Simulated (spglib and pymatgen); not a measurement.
Simulated powder pattern, Co Kα, λ = 1.79026 Å (kinematic, ideal powder, no thermal factors, no anomalous dispersion; the 14 strongest lines at most, above 1 %, up to 2θ = 90°):

| 2θ (°) | I/Imax (%) |
|---|---|
| 25.70 | 17 |
| 26.41 | 28 |
| 30.59 | 35 |
| 37.18 | 79 |
| 40.37 | 100 |
| 40.85 | 31 |
| 46.62 | 18 |
| 48.89 | 17 |
| 52.82 | 18 |
| 56.79 | 23 |
| 63.34 | 31 |
| 68.86 | 14 |
| 76.11 | 18 |
| 81.26 | 17 |

Problem. Pick the candidate that matches the pattern.
A) LaMgCu, P-62m (No. 189), a = b = 7.8366 Å, c = 4.0247 Å, α = β = 90.00°, γ = 120.00°
B) LaMg2Pd, Cmcm (No. 63), a = 4.3430 Å, b = 10.4922 Å, c = 8.3273 Å, α = β = γ = 90.00°
C) MgInCu4, F-43m (No. 216), a = b = c = 6.9767 Å, α = β = γ = 90.00°
D) La2MgCu2, P4/mbm (No. 127), a = b = 7.9285 Å, c = 3.9080 Å, α = β = γ = 90.00°

Solution. A, LaMgCu, P-62m (No. 189), a = b = 7.8366 Å, c = 4.0247 Å, α = β = 90.00°, γ = 120.00°

Other candidates: LaMg2Pd, DFT-relaxed, Materials Project mp-12996; MgInCu4, DFT-relaxed, Materials Project mp-30587; La2MgCu2, DFT-relaxed, Materials Project mp-11086.

Structure: Materials Project mp-1206944, relaxed with DFT. Analysis: spglib and pymatgen, 0.01 Å.
